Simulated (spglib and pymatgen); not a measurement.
Simulated powder pattern, Cu Kα1, λ = 1.54056 Å (kinematic, ideal powder, no thermal factors, no anomalous dispersion; the 14 strongest lines at most, above 1 %, up to 2θ = 90°):

| 2θ (°) | I/Imax (%) |
|---|---|
| 28.63 | 14 |
| 37.09 | 100 |
| 37.78 | 8.6 |
| 43.90 | 5.0 |
| 46.14 | 6.8 |
| 47.18 | 15 |
| 48.08 | 6.8 |
| 50.72 | 18 |
| 56.12 | 5.5 |
| 61.10 | 4.6 |
| 64.48 | 7.9 |
| 71.77 | 12 |
| 80.96 | 9.9 |
| 86.33 | 7.0 |

### Question
Pick the candidate that matches the pattern.
A) Nd2P7Rh12, P-3 (No. 147), a = b = 9.5610 Å, c = 3.8988 Å, α = β = 90.00°, γ = 120.00°
B) HoRhO3, Pnma (No. 62), a = 5.7395 Å, b = 7.5504 Å, c = 5.2025 Å, α = β = γ = 90.00°
C) Ho2P7Rh12, P-3 (No. 147), a = b = 9.5172 Å, c = 3.8497 Å, α = β = 90.00°, γ = 120.00°

### Answer
C, Ho2P7Rh12, P-3 (No. 147), a = b = 9.5172 Å, c = 3.8497 Å, α = β = 90.00°, γ = 120.00°

Other candidates: HoRhO3, DFT-relaxed, Materials Project mp-1212108; Nd2P7Rh12, DFT-relaxed, Materials Project mp-1220487.

The structure is the DFT-relaxed one (GGA, GGA+U or r2SCAN) of Materials Project entry mp-1224115. Worked out with spglib and pymatgen to 0.01 Å.
